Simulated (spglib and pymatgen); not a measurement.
# VP in P6₃/mmc

```cif
data_P2V2
_chemical_formula_sum 'V2 P2'
_space_group_name_H-M_alt 'P63/mmc'
_space_group_IT_number 194
_space_group_name_Hall '-P 6c 2c'
_cell_length_a 3.15250
_cell_length_b 3.15250
_cell_length_c 6.18450
_cell_angle_alpha 90.000
_cell_angle_beta 90.000
_cell_angle_gamma 120.000
loop_
_atom_site_label
_atom_site_type_symbol
_atom_site_symmetry_multiplicity
_atom_site_Wyckoff_symbol
_atom_site_fract_x
_atom_site_fract_y
_atom_site_fract_z
_atom_site_occupancy
V1 V 2 a 0.00000 0.00000 0.00000 1
P1 P 2 c 0.33333 0.66667 0.25000 1
```

Q: What layers does a cut along (101) meet, and what is the surface unit cell?

A: Surface mesh 3.152 Å × 6.942 Å, angle 103.1°, area 21.31 Å². The stacking repeats (up to a lateral shift) every 2.498 Å. Layers (atoms within 0.1 Å grouped), per mesh:

```tsv
layer	height (Å)	atoms	gap to next (Å)
1	0.00	P	0.21
2	0.21	V	0.21
3	0.42	P	1.04
4	1.46	V	1.04
```

The structure is the DFT-relaxed one (GGA, GGA+U or r2SCAN) of Materials Project entry mp-1114. By spglib and pymatgen, symprec 0.01 Å.
